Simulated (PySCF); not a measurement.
Gas-phase reaction: SiCl₂ + Si + SiH₃Cl ⇌ 3 SiHCl

Computed with PySCF (xtb for GFN2) and rigid-rotor harmonic-oscillator thermochemistry at 1 bar. † marks an energy on the PBE0/def2-TZVP geometry and frequencies; other levels use their own. MP2 and CCSD(T) freeze the core. Open shells (unrestricted): Si (multiplicity 3, electronic degeneracy 9); the rest are closed-shell singlets. GFN2 has no spin-polarisation term. Spin-orbit splitting is ignored; it lowers the true energy and changes the entropy of Si. B3LYP is the form with VWN-RPA correlation. SiHCl: computed as isolated molecules; such fragments, hydroxides, amides, oligomers or adducts are transient or little studied in the gas. MP2 isn't extrapolated to the basis-set limit; its ΔH°(298 K) is 69.5 kJ in def2-SVP and 56.1 kJ in def2-TZVPP. CCSD(T) isn't extrapolated to the basis-set limit; its ΔH°(298 K) is 45.3 kJ in def2-SVP and 34.6 kJ in def2-TZVPP. The harmonic model lacks anharmonicity and excited electronic states, which grow with temperature; levels with a mode under 35 cm⁻¹ are left out.

```
level                ΔE electronic, kJ  ΔH°(298 K), kJ  ΔS°(298 K), J/K  ΔG°(800 K), kJ
-------------------  -----------------  --------------  ---------------  --------------
B3LYP/def2-TZVP†                    32              18               53             -23
CCSD(T)/def2-TZVPP†                 49              35               53              -7
GFN2-xTB                           -68             -79               50            -118
MP2/def2-SVP†                       84              70               53              28
PBE/def2-TZVP†                      34              20               53             -21
```
ΔH° is lowest at GFN2-xTB and highest at MP2/def2-SVP†. No reference value is set beside these.
